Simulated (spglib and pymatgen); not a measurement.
Simulated powder pattern, Cu Kα, λ = 1.54184 Å (kinematic, ideal powder, no thermal factors, no anomalous dispersion; the 14 strongest lines at most, above 1 %, up to 2θ = 90°):

| 2θ (°) | I/Imax (%) |
|---|---|
| 27.00 | 34 |
| 31.80 | 36 |
| 33.22 | 14 |
| 33.24 | 100 |
| 36.00 | 40 |
| 37.28 | 69 |
| 43.35 | 17 |
| 53.74 | 11 |
| 53.75 | 11 |
| 55.67 | 16 |
| 55.72 | 13 |
| 58.46 | 25 |
| 68.98 | 19 |
| 69.75 | 16 |

Task: To which candidate does the pattern belong?
(A) SmNiSb2, P4/nmm, origin choice 1 (No. 129), a = b = 4.3707 Å, c = 9.6271 Å, α = β = γ = 90.00°
(B) Dy2NiSb4, P-4m2 (No. 115), a = b = 4.3093 Å, c = 9.3346 Å, α = β = γ = 90.00°
(C) NdNiSb, P6₃/mmc (No. 194), a = b = 4.3403 Å, c = 8.3486 Å, α = β = 90.00°, γ = 120.00°
(D) Dy5Ni2Sb, I4/mcm (No. 140), a = b = 7.6280 Å, c = 13.1930 Å, α = β = γ = 90.00°

Result: D, Dy5Ni2Sb, I4/mcm (No. 140), a = b = 7.6280 Å, c = 13.1930 Å, α = β = γ = 90.00°

Other candidates: SmNiSb2, DFT-relaxed, Materials Project mp-1079250; Dy2NiSb4, DFT-relaxed, Materials Project mp-1225313; NdNiSb, DFT-relaxed, Materials Project mp-1025087.

The structure is the DFT-relaxed one (GGA, GGA+U or r2SCAN) of Materials Project entry mp-9353. By spglib and pymatgen, symprec 0.01 Å.
